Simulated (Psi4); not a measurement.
Level of theory: SAPT0/jun-cc-pVDZ, frozen core (Psi4).

Psi4 input:

```
molecule {
0 1
C 0.47836130 -0.86048040 -0.15638685
C -0.88313941 -0.45386705 -0.09205984
C -1.01924796 0.88165152 0.15575298
S 0.50858733 1.65218350 0.31261091
C 1.34472649 0.17529548 0.04394172
H 0.79763586 -1.87550412 -0.34296908
H -1.72078774 -1.12318760 -0.22391936
H -1.92796429 1.45191328 0.25440386
H 2.42182842 0.15199540 0.04862565
--
0 1
O -2.09805949 3.98478973 1.00565934
C -1.13798281 4.58276164 1.24213043
S 0.15987317 5.39127921 1.56192532
units angstrom
symmetry c1
no_reorient
no_com
}
set basis jun-cc-pvdz
set scf_type df
set freeze_core true
energy('sapt0')
```

Part of the output:

```
    SAPT Results
  --------------------------------------------------------------------------------------------------------
    Electrostatics                 -1.98458078 [mEh]      -1.24534324 [kcal/mol]      -5.21051611 [kJ/mol]
      Elst10,r                     -1.98458078 [mEh]      -1.24534324 [kcal/mol]      -5.21051611 [kJ/mol]

    Exchange                        4.34779267 [mEh]       2.72828109 [kcal/mol]      11.41512808 [kJ/mol]
      Exch10                        4.34779267 [mEh]       2.72828109 [kcal/mol]      11.41512808 [kJ/mol]
      Exch10(S^2)                   4.33996816 [mEh]       2.72337114 [kcal/mol]      11.39458483 [kJ/mol]

    Induction                      -0.50440230 [mEh]      -0.31651722 [kcal/mol]      -1.32430806 [kJ/mol]
      Ind20,r                      -1.70409064 [mEh]      -1.06933302 [kcal/mol]      -4.47408935 [kJ/mol]
      Exch-Ind20,r                  1.43564726 [mEh]       0.90088226 [kcal/mol]       3.76929136 [kJ/mol]
      delta HF,r (2)               -0.23595893 [mEh]      -0.14806646 [kcal/mol]      -0.61951007 [kJ/mol]

    Dispersion                     -3.71484050 [mEh]      -2.33109761 [kcal/mol]      -9.75331239 [kJ/mol]
      Disp20                       -4.06715852 [mEh]      -2.55218050 [kcal/mol]     -10.67832323 [kJ/mol]
      Exch-Disp20                   0.35231802 [mEh]       0.22108290 [kcal/mol]       0.92501084 [kJ/mol]
      Disp20 (SS)                  -2.03357926 [mEh]      -1.27609025 [kcal/mol]      -5.33916162 [kJ/mol]
      Disp20 (OS)                  -2.03357926 [mEh]      -1.27609025 [kcal/mol]      -5.33916162 [kJ/mol]
      Exch-Disp20 (SS)              0.18985925 [mEh]       0.11913848 [kcal/mol]       0.49847539 [kJ/mol]
      Exch-Disp20 (OS)              0.16245878 [mEh]       0.10194442 [kcal/mol]       0.42653546 [kJ/mol]

  Total HF                          1.85880959 [mEh]       1.16642063 [kcal/mol]       4.88030391 [kJ/mol]
  Total SAPT0                      -1.85603091 [mEh]      -1.16467698 [kcal/mol]      -4.87300848 [kJ/mol]
```
